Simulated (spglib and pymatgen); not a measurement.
## Hf5Sc: one structure

An unreduced description of a crystal follows.

```
Hf5Sc
1.0
    2.78073     4.81637     0.00000
    0.00000     0.00000     5.02450
    5.56147     0.00000     0.00000
Hf Sc
5 1
Cartesian
  6.42252   1.59378   0.36518
  2.69784   1.62336   2.87743
  5.47852   0.01787   2.87743
  3.59059   3.22880   0.36518
  3.64179   0.04744   0.36518
  5.47855   3.22880   2.87743
```

Find the space group, the conventional cell and the occupied Wyckoff positions.

Hexagonal, point group -6m2, Pearson symbol hP6; the primitive cell holds 6 atoms. Sites, in one of the equivalent choices of origin:

Space group P-62m (No. 189); a = 5.5615 Å, b = 5.5615 Å, c = 5.0245 Å, α = 90.00°, β = 90.00°, γ = 120.00°

```json
[
 {"atom": "Hf", "site": "3f", "symmetry": "m2m", "x": "0.0000", "y": "0.6605", "z": "0.0000"},
 {"atom": "Hf", "site": "2d", "symmetry": "-6..", "x": "0.3333", "y": "0.6667", "z": "0.5000"},
 {"atom": "Sc", "site": "1b", "symmetry": "-62m", "x": "0.0000", "y": "0.0000", "z": "0.5000"}
]
```

The structure is the DFT-relaxed one (GGA, GGA+U or r2SCAN) of Materials Project entry mp-976128. By spglib and pymatgen, symprec 0.01 Å.
